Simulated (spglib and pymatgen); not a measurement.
Simulated powder pattern, Fe Kα, λ = 1.93735 Å (kinematic, ideal powder, no thermal factors, no anomalous dispersion; the 14 strongest lines at most, above 1 %, up to 2θ = 90°):

```json
[
 {"2θ (°)": "24.91", "I/Imax (%)": "100"},
 {"2θ (°)": "30.95", "I/Imax (%)": "64"},
 {"2θ (°)": "39.17", "I/Imax (%)": "56"},
 {"2θ (°)": "39.21", "I/Imax (%)": "81"},
 {"2θ (°)": "40.17", "I/Imax (%)": "39"},
 {"2θ (°)": "41.61", "I/Imax (%)": "97"},
 {"2θ (°)": "42.56", "I/Imax (%)": "40"},
 {"2θ (°)": "47.36", "I/Imax (%)": "29"},
 {"2θ (°)": "58.80", "I/Imax (%)": "36"},
 {"2θ (°)": "59.96", "I/Imax (%)": "21"},
 {"2θ (°)": "67.28", "I/Imax (%)": "45"},
 {"2θ (°)": "69.36", "I/Imax (%)": "37"},
 {"2θ (°)": "73.61", "I/Imax (%)": "20"},
 {"2θ (°)": "75.80", "I/Imax (%)": "18"}
]
```

To which candidate does the pattern belong?
A. NaHO, Cmcm (No. 63), a = 3.3686 Å, b = 10.9025 Å, c = 3.3531 Å, α = β = γ = 90.00°
B. TmOF, P2₁/c (No. 14), a = 5.4701 Å, b = 5.3969 Å, c = 5.4806 Å, α = γ = 90.00°, β = 99.79°
C. TmHO2, Pnma (No. 62), a = 10.6761 Å, b = 3.4317 Å, c = 4.9517 Å, α = β = γ = 90.00°
D. NiH2O2, P-3m1 (No. 164), a = b = 3.1251 Å, c = 4.4734 Å, α = β = 90.00°, γ = 120.00°

C, TmHO2, Pnma (No. 62), a = 10.6761 Å, b = 3.4317 Å, c = 4.9517 Å, α = β = γ = 90.00°

Other candidates: NiH2O2, DFT-relaxed, Materials Project mp-27912; TmOF, DFT-relaxed, Materials Project mp-1207669; NaHO, DFT-relaxed, Materials Project mp-23891.

Structure: Materials Project mp-754004, relaxed with DFT. By spglib and pymatgen, symprec 0.01 Å.
